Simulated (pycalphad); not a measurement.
An equivalent pycalphad script:

```python
from pycalphad import Database, equilibrium, calculate, variables as v
import numpy as np
db = Database('COST507.tdb')
comps = ['AL', 'SN', 'ZN', 'VA']
phases = ['BCT_A5', 'FCC_A1', 'HCP_ZN', 'LIQUID']
eq = equilibrium(db, comps, phases, {v.X('SN'): 0.0038, v.X('ZN'): 0.0079, v.T: np.arange(1100, 349, -20), v.P: 101325, v.N: 1}, output=['HM', 'SM'])
```

Source of the numbers: pycalphad with the COST 507 light-alloy database (1999); pressure 1 atm. The database dates from 1999; later assessments differ in places, in temperatures and in the compounds included. Amounts are mole fractions of atoms.

Results at three of the temperatures:

```
T = 860.00 K, P = 101325 Pa, N = 1 mol of atoms
G = -33995 J/mol, H = 16026 J/mol, S = 58.16 J/(mol K)  (SER reference)
chemical potentials (J/mol): Al -33609, Sn -62700, Zn -68441
phase             fraction      x(Al)      x(Sn)      x(Zn)
FCC_A1              0.9910     0.9904     0.0019     0.0077
LIQUID              0.0090     0.7539     0.2170     0.0291
```

```
T = 460.00 K, P = 101325 Pa, N = 1 mol of atoms
G = -14127 J/mol, H = 4236 J/mol, S = 39.92 J/(mol K)  (SER reference)
chemical potentials (J/mol): Al -13991, Sn -24617, Zn -26143
phase             fraction      x(Al)      x(Sn)      x(Zn)
FCC_A1              0.9962     0.9921   1.33e-05     0.0079
BCT_A5              0.0038     0.0058     0.9930     0.0012
```

```
T = 420.00 K, P = 101325 Pa, N = 1 mol of atoms
G = -12577 J/mol, H = 3184 J/mol, S = 37.53 J/(mol K)  (SER reference)
chemical potentials (J/mol): Al -12462, Sn -22121, Zn -22368
phase             fraction      x(Al)      x(Sn)      x(Zn)
FCC_A1              0.9962     0.9921    3.8e-06     0.0079
BCT_A5              0.0038     0.0031     0.9956     0.0013
```

Changes of the phase set, refined by bisection:

```json
[
 {"T (°C)": "654.8", "phases above": "liquid", "phases below": "fcc + liquid"},
 {"T (°C)": "223.7", "phases above": "fcc + liquid", "phases below": "bct (Sn) + fcc + liquid"},
 {"T (°C)": "223.6", "phases above": "bct (Sn) + fcc + liquid", "phases below": "bct (Sn) + fcc"}
]
```

FCC_A1 is fcc; BCT_A5 is bct (Sn).
